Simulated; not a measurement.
**Effort and miss along a sweep of basis.ecutwfc: BaTe4Al2 (P4/nbm, 14 atoms in the cell)**

Cell: a = 8.5160 Å, b = 8.5160 Å, c = 6.7130 Å, α = 90.00°, β = 90.00°, γ = 90.00°.

Method: PBEsol, default PAW files made with PBE (plane waves).

Base settings: basis.ecutwfc = 420 eV; kpoints.mp_grid.grid = 2 2 3; hamiltonian.xc = pbesol; hamiltonian.pseudopotentials = {kind: paw} (the program's default PAW files); scf.occupations.method = cold; scf.occupations.width = 0.136 eV.

Misses are taken against the tightest run, 840 eV, which need not be fully converged itself. The energy is the free energy per atom.

The count of work is k-points × plane waves × bands × iterations; it is no time, and leaves out set-up, grids and terms that scale otherwise. 

The program's pressure holds its estimate of the finite-basis (Pulay) stress, which hides part of the cutoff error; the uncorrected pressure shows it.

The starting cell comes from a database of published, mostly measured structures (it also holds non-ambient and calculated ones), without a prior relaxation at this level. Spin-orbit coupling is off. The program's pressure includes its estimate of the finite-basis (Pulay) stress.

The runs (basis.ecutwfc): 170 eV | 210 eV | 250 eV | 295 eV | 335 eV | 380 eV | 420 eV | 485 eV | 545 eV | 630 eV | 735 eV | 840 eV.

Problem. Which is the coarsest setting among those run that, with all tighter ones, holds the energy within 10 meV/atom of the reference, and what does it save?

Solution. 335 eV, off by 7.4 meV/atom; it needs 0.25 of the reference's count of work.

Problem. Which is the coarsest setting among those run that, with all tighter ones, holds the energy within 1 meV/atom of the reference, and what does it save?

Solution. 420 eV, off by 0.76 meV/atom; it needs 0.35 of the reference's count of work.

Problem. What does the step from 250 eV to 545 eV buy?

Solution. It takes the miss in the energy from 520 to 0.14 meV/atom, for 3.2 times the count of work.

| basis.ecutwfc | energy less reference (meV/atom) | pressure less reference (GPa) | gap on the mesh less reference (eV) | uncorrected pressure less reference (GPa) | count of work / reference |
|---|---|---|---|---|---|
| 170 eV | 14251.78 | 1.93 | 0.178 | -282.60 | 0.091 |
| 210 eV | 2907.87 | -0.10 | 0.011 | -77.53 | 0.12 |
| 250 eV | 521.63 | -0.10 | -0.009 | -18.09 | 0.16 |
| 295 eV | 59.18 | 0.09 | -0.006 | -2.67 | 0.21 |
| 335 eV | 7.41 | 0.03 | -0.002 | -0.34 | 0.25 |
| 380 eV | 1.68 | 0.00 | 0.000 | -0.04 | 0.30 |
| 420 eV | 0.76 | 0.00 | 0.000 | -0.02 | 0.35 |
| 485 eV | 0.21 | 0.00 | 0.000 | 0.00 | 0.44 |
| 545 eV | 0.14 | 0.00 | 0.000 | 0.00 | 0.52 |
| 630 eV | 0.06 | 0.00 | 0.000 | 0.00 | 0.57 |
| 735 eV | 0.03 | 0.00 | 0.000 | 0.00 | 0.82 |
| 840 eV | 0.00 | 0.00 | 0.000 | 0.00 | 1.0 |

Keys are those of the program.
